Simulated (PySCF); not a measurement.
Gas-phase reaction: 4 GaCl3 + C2Cl4 ⇌ 4 GaCl2 + 2 CCl4

Computed with PySCF (xtb for GFN2) and rigid-rotor harmonic-oscillator thermochemistry at 1 bar. † marks an energy on the PBE0/def2-TZVP geometry and frequencies; other levels use their own. CCSD(T) freezes the core. 6-31G* has spherical d functions here. Open shells (unrestricted): GaCl2 (multiplicity 2); the rest are closed-shell singlets. GFN2 has no spin-polarisation term. B3LYP is the form with VWN-RPA correlation. Ga: all electrons, no relativistic terms. GaCl2: computed as isolated molecules; such fragments, hydroxides, amides, oligomers or adducts are transient or little studied in the gas. CCSD(T) isn't extrapolated to the basis-set limit.

GFN2-xTB gives ΔH°(298 K) = 949 kJ.

Problem. What do B3LYP/6-31G*, CCSD(T)/def2-SVP†, PBE0/def2-SVP† give?

Solution. B3LYP/6-31G*: 897 kJ; CCSD(T)/def2-SVP†: 1060 kJ; PBE0/def2-SVP†: 977 kJ. For scale, ΔH°(298 K) is 949 kJ at this level, 976 kJ at ωB97M-V/def2-TZVP†, and runs from 876 to 1078 kJ over the 20 levels computed († marks an energy on the PBE0/def2-TZVP geometry).
